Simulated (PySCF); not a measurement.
Gas-phase reaction: CF4 + C3H6 (cyclic) ⇌ CH3CF3 + CH2CHF

Method: PySCF energies plus ideal-gas RRHO corrections (1 bar). † marks an energy on the PBE0/def2-TZVP geometry and frequencies; other levels use their own. CCSD(T) freezes the core. 6-31G* has spherical d functions here. All species are closed-shell singlets. CCSD(T) isn't extrapolated to the basis-set limit.

| level | ΔH°(298 K), kJ |
|---|---|
| CCSD(T)/def2-SVP† | … |
| HF/6-31G* | 2 |
| M06-2X/def2-TZVP† | … |
| PBE/def2-SVP | 6 |
| PBE0/def2-QZVP† | … |
| r2SCAN/def2-TZVP† | -9 |
| ωB97X-V/def2-TZVP† | -4 |

Task: What belongs in the gaps?

Result: 
- CCSD(T)/def2-SVP†, ΔH°(298 K), kJ: 5
- M06-2X/def2-TZVP†, ΔH°(298 K), kJ: 0
- PBE0/def2-QZVP†, ΔH°(298 K), kJ: 0
